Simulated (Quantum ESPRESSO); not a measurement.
Output of a Quantum ESPRESSO run (abridged):

```
     Message from routine setup:
     using ibrav=0 with symmetry is DISCOURAGED, use correct ibrav instead
     G-vector sticks info
     --------------------
     sticks:   dense  smooth     PW     G-vecs:    dense   smooth      PW
     Sum        1303     661    199                31283    11113    1917

     bravais-lattice index     =            0
     lattice parameter (alat)  =       7.7255  a.u.
     unit-cell volume          =     326.0393 (a.u.)^3
     number of atoms/cell      =            3
     number of atomic types    =            2
     number of electrons       =        22.00
     number of Kohn-Sham states=           15
     kinetic-energy cutoff     =      40.0000  Ry
     charge density cutoff     =     320.0000  Ry
     scf convergence threshold =      1.0E-10
     mixing beta               =       0.7000
     number of iterations used =            8  plain     mixing
     Exchange-correlation=  SLA  PW   PBX  PBC
                           (   1   4   3   4   0   0   0)

     crystal axes: (cart. coord. in units of alat)
               a(1) = (   0.000000   0.707107   0.707107 )
               a(2) = (   0.707107   0.000000   0.707107 )
               a(3) = (   0.707107   0.707107   0.000000 )

     reciprocal axes: (cart. coord. in units 2 pi/alat)
               b(1) = ( -0.707107  0.707107  0.707107 )
               b(2) = (  0.707107 -0.707107  0.707107 )
               b(3) = (  0.707107  0.707107 -0.707107 )

     ./al_pbe_v1.uspp.F.UPF
     Pseudo is Ultrasoft + core correction, Zval =  3.0
     Using radial grid of  893 points,  3 beta functions with:
     Q(r) pseudized with  8 coefficients,  rinner =    0.900   0.900   0.900
                                                       0.900   0.900

     ./pt_pbe_v1.4.uspp.F.UPF
     Pseudo is Ultrasoft + core correction, Zval = 16.0
     Using radial grid of  985 points,  6 beta functions with:
     Q(r) pseudized with  8 coefficients,  rinner =    1.300   1.300   1.300
                                                       1.300   1.300

     atomic species   valence    mass     pseudopotential
     Al                3.00    26.98150     Al( 1.00)
     Pt               16.00   195.08400     Pt( 1.00)

     48 Sym. Ops., with inversion, found

   Cartesian axes

     site n.     atom                  positions (alat units)
         1        Al     tau(   1) = (   0.3535534   0.3535534   0.3535534  )
         2        Al     tau(   2) = (   1.0606602   1.0606602   1.0606602  )
         3        Pt     tau(   3) = (   0.0000000   0.0000000   0.0000000  )

   Crystallographic axes

     site n.     atom                  positions (cryst. coord.)
         1        Al     tau(   1) = (  0.2500000  0.2500000  0.2500000  )
         2        Al     tau(   2) = (  0.7500000  0.7500000  0.7500000  )
         3        Pt     tau(   3) = (  0.0000000  0.0000000  0.0000000  )

     number of k points=    47  Marzari-Vanderbilt smearing, width (Ry)=  0.0200
                       cart. coord. in units 2pi/alat
        k(    1) = (   0.0000000   0.0000000   0.0000000), wk =   0.0020000
        k(    2) = (   0.0707107   0.0707107  -0.0707107), wk =   0.0160000
        k(    3) = (   0.1414214   0.1414214  -0.1414214), wk =   0.0160000
   [... 44 lines left out ...]

     Dense  grid:    31283 G-vectors     FFT dimensions: (  45,  45,  45)

     Smooth grid:    11113 G-vectors     FFT dimensions: (  32,  32,  32)

     Initial potential from superposition of free atoms

     starting charge      21.4951, renormalised to      22.0000

     negative rho (up, down):  1.876E-01 0.000E+00

     Self-consistent Calculation

     iteration #  1     ecut=    40.00 Ry     beta= 0.70
     Davidson diagonalization with overlap

---- Real-time Memory Report at c_bands before calling an iterative solver
           144 MiB given to the printing process from OS
            39 MiB allocation reported by mallinfo(arena+hblkhd)
------------------
     ethr =  1.00E-02,  avg # of iterations =  3.4

     negative rho (up, down):  1.649E-01 0.000E+00

     total energy              =    -223.01658409 Ry
     estimated scf accuracy    <       2.16384585 Ry

     iteration #  2     ecut=    40.00 Ry     beta= 0.70
     Davidson diagonalization with overlap

---- Real-time Memory Report at c_bands before calling an iterative solver
           183 MiB given to the printing process from OS
            70 MiB allocation reported by mallinfo(arena+hblkhd)
------------------
     ethr =  9.84E-03,  avg # of iterations =  2.3

     negative rho (up, down):  1.734E-01 0.000E+00

     total energy              =    -223.83052824 Ry
     estimated scf accuracy    <       3.61140132 Ry

     iteration #  3     ecut=    40.00 Ry     beta= 0.70
     Davidson diagonalization with overlap

---- Real-time Memory Report at c_bands before calling an iterative solver
           183 MiB given to the printing process from OS
            70 MiB allocation reported by mallinfo(arena+hblkhd)
------------------
     ethr =  9.84E-03,  avg # of iterations =  2.0

     negative rho (up, down):  1.729E-01 0.000E+00

     total energy              =    -224.26603573 Ry
     estimated scf accuracy    <       0.09441787 Ry

   [... 7 blocks of this kind left out ...]

     iteration # 11     ecut=    40.00 Ry     beta= 0.70
     Davidson diagonalization with overlap

---- Real-time Memory Report at c_bands before calling an iterative solver
           186 MiB given to the printing process from OS
            73 MiB allocation reported by mallinfo(arena+hblkhd)
------------------
     ethr =  1.48E-12,  avg # of iterations =  2.0

     negative rho (up, down):  1.730E-01 0.000E+00

     total energy              =    -224.29200977 Ry
     estimated scf accuracy    <          1.7E-10 Ry

     iteration # 12     ecut=    40.00 Ry     beta= 0.70
     Davidson diagonalization with overlap

---- Real-time Memory Report at c_bands before calling an iterative solver
           186 MiB given to the printing process from OS
            73 MiB allocation reported by mallinfo(arena+hblkhd)
------------------
     ethr =  7.57E-13,  avg # of iterations =  2.0

     negative rho (up, down):  1.730E-01 0.000E+00

     End of self-consistent calculation

          k = 0.0000 0.0000 0.0000 (  1411 PWs)   bands (ev):

   -41.2138 -41.2138 -41.2138   1.4185   6.7220   6.7220   6.7220   8.1716
     8.1716  15.5480  16.0550  16.0550  16.0550  17.9218  17.9218

     occupation numbers
     1.0000   1.0000   1.0000   1.0000   1.0000   1.0000   1.0000   1.0000
     1.0000   0.0000   0.0000   0.0000   0.0000   0.0000   0.0000

          k = 0.0707 0.0707-0.0707 (  1405 PWs)   bands (ev):

   -41.2142 -41.2139 -41.2139   1.5642   6.6424   6.7722   6.7722   8.1536
     8.1536  14.4412  15.7054  15.7054  15.7613  18.2954  18.2958

     occupation numbers
     1.0000   1.0000   1.0000   1.0000   1.0000   1.0000   1.0000   1.0000
     1.0000   0.0000   0.0000   0.0000   0.0000   0.0000   0.0000

   [... 45 blocks of this kind left out ...]

     the Fermi energy is    12.1351 ev

!    total energy              =    -224.29200977 Ry
     estimated scf accuracy    <          4.4E-13 Ry
     smearing contrib. (-TS)   =       0.00039582 Ry
     internal energy E=F+TS    =    -224.29240559 Ry

     The total energy is F=E-TS. E is the sum of the following terms:
     one-electron contribution =     -79.46363582 Ry
     hartree contribution      =      51.77143282 Ry
     xc contribution           =     -65.72906792 Ry
     ewald contribution        =    -130.87113467 Ry

     convergence has been achieved in  12 iterations

     negative rho (up, down):  1.730E-01 0.000E+00

     Forces acting on atoms (cartesian axes, Ry/au):

     atom    1 type  1   force =     0.00000000    0.00000000    0.00000000
   [... zero for the other atoms too ...]

     Total force =     0.000000     Total SCF correction =     0.000000

     negative rho (up, down):  1.730E-01 0.000E+00
          total   stress  (Ry/bohr**3)                   (kbar)     P=      127.10
   0.00086400  -0.00000000  -0.00000000          127.10       -0.00       -0.00
  -0.00000000   0.00086400  -0.00000000           -0.00      127.10       -0.00
  -0.00000000  -0.00000000   0.00086400           -0.00       -0.00      127.10

   JOB DONE.
```

What input produced this log?

Other spellings and defaults could give the same log, and not every line can be read from it. The input that was run (DFT, PBE, plane waves, GBRV 1.5 ultrasoft (PBE) pseudopotentials):

```fortran
&CONTROL
  calculation = 'scf',
  prefix = 'Al2Pt',
  outdir = './tmp',
  pseudo_dir = './',
  verbosity = 'high',
  tprnfor = .true.,
  tstress = .true.,
/
&SYSTEM
  ibrav = 0,
  nat = 3,
  ntyp = 2,
  ecutwfc = 40,
  ecutrho = 320,
  occupations = 'smearing',
  smearing = 'marzari-vanderbilt',
  degauss = 0.019992,
/
&ELECTRONS
  conv_thr = 1e-10,
/
ATOMIC_SPECIES
Al    26.9815  al_pbe_v1.uspp.F.UPF
Pt   195.0840  pt_pbe_v1.4.uspp.F.UPF
CELL_PARAMETERS {angstrom}
   0.000000000     2.890776000     2.890776000
   2.890776000     0.000000000     2.890776000
   2.890776000     2.890776000     0.000000000
ATOMIC_POSITIONS {crystal}
Al    0.250000000    0.250000000    0.250000000
Al    0.750000000    0.750000000    0.750000000
Pt    0.000000000    0.000000000    0.000000000
K_POINTS {automatic}
10 10 10  0 0 0
```

The starting cell comes from a database of computed structures (which also holds hypothetical and non-ambient phases and stackings), without a prior relaxation at this level. Its lattice was rescaled by a random factor within 2.5 % of one. Spin polarisation is off. With a pressure of about 13 GPa the cell is away from its equilibrium volume at this level.
